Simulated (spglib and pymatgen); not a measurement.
# RePO₅ structure problem

This cell was written in a non-standard basis with a shifted origin.

```xyz
28
Lattice="-6.1231 6.4009 0.0000 6.1346 -6.4009 -5.2782 0.0115 -12.8019 -5.2782" Properties=species:S:1:pos:R:3 pbc="T T T"
O      0.2111    -3.8187    -2.9581
O      2.5527    -3.2247    -3.0457
O      4.1793   -14.4033    -9.3473
O      0.5119   -12.0746    -9.5135
O      0.9575    -9.0201    -7.1547
O      0.9434    -9.4259    -4.6613
O     -1.9578    -8.4081    -6.8539
O      2.5585    -7.8026    -5.6848
O     -1.2172   -10.2196    -8.4115
O      2.5643   -10.8943    -8.3238
O      0.9517    -2.0072    -4.5156
O     -1.5123    -5.3536    -4.4951
O     -3.5646    -6.5340    -5.6848
O      4.6166   -12.0746    -7.1341
O      0.5062   -11.7546    -6.8745
O      4.9002    -7.2086    -5.7724
O      4.1736    -9.4259    -6.7082
O     -1.9635    -2.6191    -4.2148
O      0.9377    -1.6014    -2.0222
O      0.2168    -7.2086    -5.5971
P      4.0214   -15.3993    -8.2394
P      1.0956    -2.5974    -3.1301
P      4.0156    -8.4299    -5.6003
P      1.1014    -8.4299    -5.7692
Re    -1.7383    -4.2719    -3.0509
Re    -1.7326    -6.7554    -5.6900
Re    -5.3966    -6.7554    -5.6795
Re     0.7322   -10.6728    -8.3186
```

Determine the space group and list the independent atoms.

Monoclinic, point group 2/m, Pearson symbol mS56; the primitive cell holds 28 atoms. Sites, in one of the equivalent choices of origin:

Space group C2/c (No. 15); a = 12.2462 Å, b = 12.8019 Å, c = 5.2782 Å, α = γ = 90.00°, β = 90.12°

```json
[
 {"atom": "Re", "site": "8f", "symmetry": "1", "x": "0.1496", "y": "0.0970", "z": "0.7490"},
 {"atom": "P", "site": "8f", "symmetry": "1", "x": "0.1190", "y": "0.2722", "z": "0.2660"},
 {"atom": "O", "site": "8f", "symmetry": "1", "x": "0.1317", "y": "0.1944", "z": "0.0561"},
 {"atom": "O", "site": "4e", "symmetry": "2", "x": "0.0000", "y": "0.3212", "z": "0.2500"},
 {"atom": "O", "site": "8f", "symmetry": "1", "x": "0.1912", "y": "0.3676", "z": "0.2334"},
 {"atom": "O", "site": "8f", "symmetry": "1", "x": "0.1310", "y": "0.2261", "z": "0.5285"},
 {"atom": "O", "site": "4e", "symmetry": "2", "x": "0.0000", "y": "0.0797", "z": "0.7500"},
 {"atom": "O", "site": "8f", "symmetry": "1", "x": "0.1678", "y": "0.0125", "z": "0.4754"}
]
```

Structure: Materials Project mp-867296, relaxed with DFT. Worked out with spglib and pymatgen to 0.01 Å.
